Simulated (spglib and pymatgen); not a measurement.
**RbCuSe₄ in P2₁2₁2₁**

```cif
data_Cu4Rb4Se16
_chemical_formula_sum 'Rb4 Cu4 Se16'
_space_group_name_H-M_alt 'P212121'
_space_group_IT_number 19
_space_group_name_Hall 'P 2ac 2ab'
_cell_length_a 5.54284
_cell_length_b 8.92139
_cell_length_c 13.50217
_cell_angle_alpha 90.000
_cell_angle_beta 90.000
_cell_angle_gamma 90.000
loop_
_atom_site_label
_atom_site_type_symbol
_atom_site_symmetry_multiplicity
_atom_site_Wyckoff_symbol
_atom_site_fract_x
_atom_site_fract_y
_atom_site_fract_z
_atom_site_occupancy
Rb1 Rb 4 a 0.31923 0.55962 0.16463 1
Cu1 Cu 4 a 0.53294 0.13903 0.06603 1
Se1 Se 4 a 0.33968 0.38548 0.40114 1
Se2 Se 4 a 0.86529 0.30415 0.09682 1
Se3 Se 4 a 0.16039 0.13536 0.16527 1
Se4 Se 4 a 0.07893 0.91313 0.06941 1
```

Question: How many optical modes are there at Γ, of which symmetry, and which show in IR and Raman spectra?

Answer: Point group 222, 24 atoms in the primitive cell, 72 modes. Γ = 18A + 18B1 + 18B2 + 18B3. Acoustic: B1 + B2 + B3. IR active: 17B1 + 17B2 + 17B3. Raman active: 18A + 17B1 + 17B2 + 17B3. Silent: none. (Labels as in phonopy's character tables, standard setting.)

Question: State what symmetry allows for the dielectric, piezoelectric and elastic tensors.

Answer: 
```
Item                                                                                    Value
------------------------  -------------------------------------------------------------------
Point group                                                                               222
Centre of inversion                                                                        no
Chiral (Sohncke) group                                                                    yes
Spontaneous polarisation                                                            forbidden
Dielectric tensor                                       3 independent; non-zero ε11, ε22, ε33
Piezoelectric tensor                                    3 independent; non-zero d14, d25, d36
Elastic tensor            9 independent; non-zero C11, C12, C13, C22, C23, C33, C44, C55, C66
```

(Cartesian frame: a along x, b in the xy plane; Voigt indices.)

Structure: Materials Project mp-18365, relaxed with DFT. Worked out with spglib and pymatgen to 0.01 Å.
